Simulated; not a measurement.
# (KCl)2(SrS)1 [001] superlattice, started as rocksalt type: phonons and vibrational spectra, part 3 of 3

Aim: the vibrations of (KCl)2(SrS)1 [001] superlattice, started as rocksalt type, their spectra, and whether the structure is stable.

DFT PBEsol, scalar-relativistic, plane waves, PAW.

So far. Step 3 (Tight relaxation): The largest force component left is 0.45 meV/Å and the pressure is -0.001 GPa, within the tolerances set. The cell now holds 28.48 Å³/atom. The relaxed cell has a = 4.288, c = 18.587 Å (conventional setting).

The structure was built from a prototype and need not be the compound's stable phase.

## 4. Zone-centre response (continued)

Optical modes at the zone centre, without and with the macroscopic field of the longitudinal modes; each column is sorted by frequency, so a row need not hold one and the same mode. Modes with and without the field, by row:

| rank among optical modes | no field (cm⁻¹) | q along (1, 0, 0) (cm⁻¹) | q along (0, 0, 1) (cm⁻¹) |
| --- | --- | --- | --- |
| 1 | 56.2 | 56.2 | 56.2 |
| 2 | 56.2 | 56.2 | 56.2 |
| 3 | 63.4 | 63.4 | 63.4 |
| 4 | 63.4 | 63.5 | 63.4 |
| 5 | 126.5 | 126.5 | 132.3 |
| 6 | 132.3 | 132.3 | 133.3 |
| 7 | 133.6 | 133.6 | 153.8 |
| 8 | 153.8 | 153.8 | 155.7 |
| 9 | 155.7 | 155.7 | 155.7 |
| 10 | 155.7 | 171 | 163.4 |
| 11 | 175.5 | 175.5 | 175.5 |
| 12 | 175.5 | 176.7 | 175.5 |
| 13 | 176.7 | 176.7 | 176.7 |
| 14 | 176.7 | 196.2 | 176.7 |
| 15 | 196.2 | 248.2 | 235.9 |

Born charge (rows field, columns displacement) (e), principal values of the symmetric part by kind of site:

| atom | atoms with these values | low | middle | high | mean |
| --- | --- | --- | --- | --- | --- |
| Cl1 | 2 | -1.40 | -1.09 | -1.09 | -1.19 |
| K3 | 2 | 1.09 | 1.09 | 1.19 | 1.13 |
| S5 | 1 | -2.57 | -2.57 | -1.41 | -2.18 |
| Sr6 | 1 | 1.82 | 2.55 | 2.55 | 2.31 |

In full for K3:

```
1.09 0.00 0.00
0.00 1.09 0.00
0.00 0.00 1.19
```

High-frequency dielectric tensor:

```
3.28 0.00 0.00
0.00 3.28 0.00
0.00 0.00 2.93
```

Static dielectric tensor (ions relaxed, fixed cell):

```
7.93 0.00 0.00
0.00 7.93 0.00
0.00 0.00 7.04
```

Transverse modes. Infrared lines, with heights relative to the strongest:

| position (cm⁻¹) | relative intensity |
| --- | --- |
| 56 | 0.0 |
| 63 | 0.1 |
| 126 | 28 |
| 132 | 0.0 |
| 134 | 1.2 |
| 154 | 0.0 |
| 156 | 100 |
| 176 | 26 |
| 177 | 0.0 |
| 196 | 14 |

Activity x (w_L - w)^4 (n + 1)/w, 532 nm, 300 K; modes without the macroscopic field alone. Lines of the Raman spectrum (strongest = 100):

| position (cm⁻¹) | relative intensity |
| --- | --- |
| 56 | 4.1 |
| 63 | 0.0 |
| 126 | 0.0 |
| 132 | 100 |
| 134 | 0.0 |
| 154 | 9.3 |
| 156 | 0.0 |
| 176 | 0.0 |
| 177 | 0.3 |
| 196 | 0.0 |

Before it was imposed, the acoustic sum rule was missed by 1.6e-4 eV/Å² and the charge sum rule by 0.0065 e. Small misses are needed for a sound result but don't prove that mesh and cutoff are converged. The lowest optical mode is real, 56.2 cm⁻¹.

## 5. Another isotope, element Cl, natural mass 35.45 amu

An isotope changes the mass and not the force constants, so no new electronic calculation is needed; the shifts show which modes move this element.

The same force constants with the mass of Cl changed from 35.450 to 36.966 u (phonopy, no LO-TO term). Both lists are sorted by frequency; levels can cross, so a row need not hold one and the same mode. Modes under 3 cm⁻¹ are left out. Isotope shifts, by row:

| q | rank | natural mass (cm⁻¹) | changed mass (cm⁻¹) |
| --- | --- | --- | --- |
| 0 0 0 | 4 | 56.19 | 55.63 |
| 0 0 0 | 5 | 56.19 | 55.63 |
| 0 0 0 | 6 | 63.38 | 63.12 |
| 0 0 0 | 7 | 63.38 | 63.12 |
| 0 0 0 | 8 | 126.5 | 124.6 |
| 0 0 0 | 9 | 132.3 | 131.4 |
| 0 0 0 | 10 | 133.6 | 133.6 |
| 0 0 0 | 11 | 153.8 | 151.7 |
| 0 0 0 | 12 | 155.7 | 155.7 |
| 0 0 0 | 13 | 155.7 | 155.7 |
| 0 0 0 | 14 | 175.5 | 173.6 |
| 0 0 0 | 15 | 175.5 | 173.6 |
| 0 0 0 | 16 | 176.7 | 174.7 |
| 0 0 0 | 17 | 176.7 | 174.7 |
| 0 0 0 | 18 | 196.2 | 196.1 |

A mode of this element alone would shift by -2.07 %. The highest zone-centre frequency without the field goes from 196.2 to 196.1 cm⁻¹ (-0.0 %). The product of the frequency ratios over all optical modes at Γ is 0.897; the product rule, (m/m′)^(3k/2) (M′/M)^(3/2) with k = 2 such atoms and M the mass of the cell, gives 0.897.

## 6. Isotope substitution, element K, natural mass 39.0983 amu

The same for K, from 39.10 to 40.96 u.

A mode of this element alone would shift by -2.30 %. The highest zone-centre frequency without the field goes from 196.2 to 195.9 cm⁻¹ (-0.1 %). The product of the frequency ratios over all optical modes at Γ is 0.888; the product rule, (m/m′)^(3k/2) (M′/M)^(3/2) with k = 2 such atoms and M the mass of the cell, gives 0.888.

## 7. Another isotope, element S, natural mass 32.06 amu

The same for S, from 32.06 to 33.97 u.

A mode of this element alone would shift by -2.85 %. The highest zone-centre frequency without the field goes from 196.2 to 191.3 cm⁻¹ (-2.5 %). The product of the frequency ratios over all optical modes at Γ is 0.927; the product rule, (m/m′)^(3k/2) (M′/M)^(3/2) with k = 1 such atoms and M the mass of the cell, gives 0.927.

## 8. Another isotope, element Sr, natural mass 87.62 amu

The same for Sr, from 87.62 to 85.91 u.

The same force constants with the mass of Sr changed from 87.620 to 85.909 u (phonopy, no LO-TO term). Both lists are sorted by frequency; levels can cross, so a row need not hold one and the same mode. Modes under 3 cm⁻¹ are left out. Isotope shifts, by row:

| q | rank | natural mass (cm⁻¹) | changed mass (cm⁻¹) |
| --- | --- | --- | --- |
| 0 0 0 | 4 | 56.19 | 56.19 |
| 0 0 0 | 5 | 56.19 | 56.19 |
| 0 0 0 | 6 | 63.38 | 63.66 |
| 0 0 0 | 7 | 63.38 | 63.66 |
| 0 0 0 | 8 | 126.5 | 126.7 |
| 0 0 0 | 9 | 132.3 | 132.3 |
| 0 0 0 | 10 | 133.6 | 134.2 |
| 0 0 0 | 11 | 153.8 | 153.8 |
| 0 0 0 | 12 | 155.7 | 156.1 |
| 0 0 0 | 13 | 155.7 | 156.1 |
| 0 0 0 | 14 | 175.5 | 175.5 |
| 0 0 0 | 15 | 175.5 | 175.5 |
| 0 0 0 | 16 | 176.7 | 176.7 |
| 0 0 0 | 17 | 176.7 | 176.7 |
| 0 0 0 | 18 | 196.2 | 196.3 |

A mode of this element alone would shift by +0.99 %. The highest zone-centre frequency without the field goes from 196.2 to 196.3 cm⁻¹ (+0.0 %). The product of the frequency ratios over all optical modes at Γ is 1.020; the product rule, (m/m′)^(3k/2) (M′/M)^(3/2) with k = 1 such atoms and M the mass of the cell, gives 1.020.

## 9. Summary of results

```json
{"space group after relaxation (within 0.01 Å)": "I4/mmm", "volume per atom": "28.5 Å³", "gap on the k-mesh": "3.01 eV", "highest optical mode at the zone centre (no LO-TO term)": "196 cm⁻¹", "top of the zone-centre spectrum with the field": "248 cm⁻¹", "lowest optical zone-centre mode": "56.2 cm⁻¹", "mean high-frequency dielectric constant": "3.16", "mean static dielectric constant": "7.63", "largest Born charge (third of the trace)": "2.31 e", "imaginary modes at Γ (the only wavevector solved)": "none"}
```

What this shows: The structure is stable against zone-centre distortions, since no mode there is imaginary; other wavevectors were not solved, so zone-boundary instabilities are untested. Without the field, the optical modes at Γ span 56 to 196 cm⁻¹. No dispersion was computed. The highest mode in this list at Γ, 196.2 cm⁻¹, is mostly motion of S (87 % of the kinetic energy). With the macroscopic field of the longitudinal modes the top of the zone-centre spectrum lies at 248 cm⁻¹, against 196 cm⁻¹ without it. Lattice motion raises the mean dielectric constant from 3.164 to 7.631. The strongest infrared line is at 156 cm⁻¹. Averaged over orientations, the strongest Raman line at 532 nm and 300 K is at 132 cm⁻¹. The starting cell was built on a prototype and not taken from a measurement, so the phase need not exist. These are harmonic frequencies at zero temperature: anharmonic shifts, linewidths and thermal expansion are left out.

Wall times in the study that this comes from, which may hold more runs than are used here (PBEsol, K2SrSCl2, 6 atoms, cutoff 420 eV), all on 8 threads of Intel Xeon Platinum 8488C (Sapphire Rapids), shared host:

| run | k-mesh | wall time |
| --- | --- | --- |
| SCF | 4×4×4 | 1.7 s |
| cell relaxation | 6×6×6 | 7.5 s |
| cell relaxation | 8×8×8 | 6.5 s |
| DFPT phonons and Raman tensors | 8×8×8 | 7.3 min |

[Logs are printed without paths, hosts, clocks, repeated set-up lines and the standing remarks that a program may print on its own settings, such as how far it seeks lower states.]

[Hosts, paths, dates, database ids (printed as entryN), source tags and the programs' standing remarks are cut or masked in the printed files.]
